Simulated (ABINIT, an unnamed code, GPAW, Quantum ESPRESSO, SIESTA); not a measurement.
## AgPt (P-6m2, 2 atoms in the cell) computed with different codes at matched settings

Self-consistent single point.

```yaml
crystal:
  lattice:
    - [2.78305, 0.00000, 0.00000]
    - [-1.39152, 2.41019, 0.00000]
    - [0.00000, 0.00000, 4.79511]
  atoms:
    - { symbol: Ag, position: [0.00000, 0.00000, 0.50000] }
    - { symbol: Pt, position: [0.66667, 0.33333, 0.00000] }
```

Shared settings, as the unnamed code writes them: kpoints.mp_grid.grid = 5 5 3; scf.occupations.method = gaussian; scf.occupations.width = 0.1 eV. Potentials and cutoffs stand in the table.

| code | model | pressure (GPa) | cutoff |
|---|---|---|---|
| Quantum ESPRESSO | PBEsol, PSlibrary ultrasoft (PBE) pseudopotentials | -4.35 | 50 Ry |
| GPAW | PBEsol, GPAW PAW datasets PBEsol (made by gpaw-setup) | -4.40 | 600 eV |
| ABINIT | PBEsol, PAW (JTH v2.0 PBE PAW, files made for PBE) | -4.05 | 571 eV |
| unnamed code | PBEsol, default PAW files made with PBE | -4.50 | default |
| SIESTA | GGA PBEsol, numerical atomic orbitals DZP, PseudoDojo PBEsol standard norm-conserving potentials (rewritten from UPF to PSML) | -6.92 | grid 300 Ry |

On the unnamed code's run: spin-orbit coupling is off. Spin polarisation is off.

The spread over the programs that give each value: pressure within 2.87 GPa.

SIESTA uses small atom-centred bases, whose incompleteness enters pressures, forces and empty levels differently from a plane-wave cutoff. The unnamed code's pressure is given at a fixed set of plane waves, as the other plane-wave codes print theirs; with its correction for the finite basis it is -4.45 GPa. In the pressure, SIESTA (by 2.54) lies more than 1 GPa from the median of the plane-wave programs.

On the base mesh (11 11 6) the same programs gave: the unnamed code pressure -4.56 GPa; Quantum ESPRESSO pressure -4.38 GPa; ABINIT pressure -4.08 GPa; GPAW pressure -4.47 GPa; SIESTA pressure -6.96 GPa.

The starting cell comes from a database of computed structures (which also holds hypothetical and non-ambient phases and stackings), without a prior relaxation at this level.

Left out of this page: CP2K (on another mesh); Elk and FLEUR (not drawn, or without a comparable value).

Keys are those of the unnamed code.
